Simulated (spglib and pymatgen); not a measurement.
# MgPd$_{3}$ in I4/mmm

Space group I4/mmm (No. 139); a = b = 3.9762 Å, c = 7.7363 Å, α = β = γ = 90.00°

| atom | site | symmetry | x | y | z |
|---|---|---|---|---|---|
| Mg | 2a | 4/mmm | 0.0000 | 0.0000 | 0.0000 |
| Pd | 2b | 4/mmm | 0.0000 | 0.0000 | 0.5000 |
| Pd | 4d | -4m2 | 0.0000 | 0.5000 | 0.2500 |

The cell is strained by -3 % along [100]; perpendicular directions and fractional coordinates are kept.

**Question.** What space group results, and how do the sites split?

**Answer.** Orthorhombic, point group mmm (order 8, from 16), Pearson symbol oI8. Sites in one of the equivalent settings:

Space group Immm (No. 71); a = 3.8569 Å, b = 3.9762 Å, c = 7.7363 Å, α = β = γ = 90.00°

```csv
atom,site,symmetry,x,y,z
Mg,2a,mmm,0.0000,0.0000,0.0000
Pd,2c,mmm,0.0000,0.0000,0.5000
Pd,4j,mm2,0.0000,0.5000,0.2500
```

Structure: Materials Project mp-1185927, relaxed with DFT. (spglib and pymatgen; tolerance 0.01 Å.)
